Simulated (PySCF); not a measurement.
Gas-phase reaction: 2 MoO3 + 2 Cl2 ⇌ 2 MoO2Cl2 + O2

Energies from PySCF, thermal terms from the rigid-rotor harmonic-oscillator model, ideal gas at 1 bar. S°(298 K) at PBE0/def2-TZVP differs from the NASA 1993 table for MoO3 (+7 J/mol/K); whether the harmonic model or the table's entry is off was not settled. † marks an energy on the PBE0/def2-TZVP geometry and frequencies; other levels use their own. CCSD(T) freezes the core. Open shells (unrestricted): O2 (multiplicity 3); the rest are closed-shell singlets. Mo: scalar-relativistic def2 core potential, no spin-orbit coupling. CCSD(T) isn't extrapolated to the basis-set limit; its ΔH°(298 K) is -646.9 kJ in def2-SVP and -586.0 kJ in def2-TZVPP. The harmonic model lacks anharmonicity and excited electronic states, which grow with temperature; levels with a mode under 35 cm⁻¹ are left out. Strong static correlation: MoO3. Soft modes under 120 cm⁻¹ make the harmonic entropy rough for MoO2Cl2. Warning, large T1 diagnostic: MoO2Cl2, MoO3 (CCSD(T)/def2-TZVPP†).

| level | ΔE electronic, kJ | ΔH°(298 K), kJ | ΔS°(298 K), J/K | ΔG°(600 K), kJ |
|---|---|---|---|---|
| CCSD(T)/def2-TZVPP† | -592 | -586 | -132 | -509 |
| PBE0/def2-QZVP† | -611 | -605 | -132 | -528 |
| PBE0/def2-SVP† | -672 | -666 | -132 | -589 |
| PBE0/def2-TZVP | -616 | -610 | -132 | -532 |
| r2SCAN/def2-TZVP† | -636 | -630 | -132 | -553 |
| LDA/def2-TZVP† | -595 | -589 | -132 | -512 |
| ωB97X-V/def2-TZVP† | -626 | -620 | -132 | -542 |
ΔH° is lowest at PBE0/def2-SVP† and highest at CCSD(T)/def2-TZVPP†. No reference value is set beside these.
